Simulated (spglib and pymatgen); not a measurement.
## FePSe in P2₁/c

```cif
data_Fe4P4Se4
_chemical_formula_sum 'Fe4 P4 Se4'
_space_group_name_H-M_alt 'P21/c'
_space_group_IT_number 14
_space_group_name_Hall '-P 2ybc'
_cell_length_a 5.73688
_cell_length_b 5.71438
_cell_length_c 5.80584
_cell_angle_alpha 90.000
_cell_angle_beta 112.687
_cell_angle_gamma 90.000
loop_
_space_group_symop_operation_xyz
  'x, y, z'
  '-x, -y, -z'
  '-x, y+1/2, -z+1/2'
  'x, -y+1/2, z+1/2'
loop_
_atom_site_label
_atom_site_type_symbol
_atom_site_symmetry_multiplicity
_atom_site_Wyckoff_symbol
_atom_site_fract_x
_atom_site_fract_y
_atom_site_fract_z
_atom_site_occupancy
Fe1 Fe 4 e 0.26414 0.00910 0.28782 1
P1 P 4 e 0.14142 0.36542 0.38174 1
Se1 Se 4 e 0.66170 0.12874 0.31505 1
```

### Question
How many optical modes are there at Γ, of which symmetry, and which show in IR and Raman spectra?

### Answer
Point group 2/m, 12 atoms in the primitive cell, 36 modes. Γ = 9Ag + 9Bg + 9Au + 9Bu. Acoustic: Au + 2Bu. IR active: 8Au + 7Bu. Raman active: 9Ag + 9Bg. Silent: none. (Labels as in phonopy's character tables, standard setting.)

### Question
Which tensor components does the point group allow?

### Answer
| Property | Value |
|---|---|
| Point group | 2/m |
| Centre of inversion | yes |
| Chiral (Sohncke) group | no |
| Spontaneous polarisation | forbidden |
| Dielectric tensor | 4 independent; non-zero ε11, ε22, ε33, ε13 |
| Piezoelectric tensor | all zero |
| Elastic tensor | 13 independent; non-zero C11, C12, C13, C15, C22, C23, C25, C33, C35, C44, C46, C55, C66 |

(Cartesian frame: b along y, a along x; Voigt indices.)

Structure: Materials Project mp-1103067, relaxed with DFT. Analysis: spglib and pymatgen, 0.01 Å.
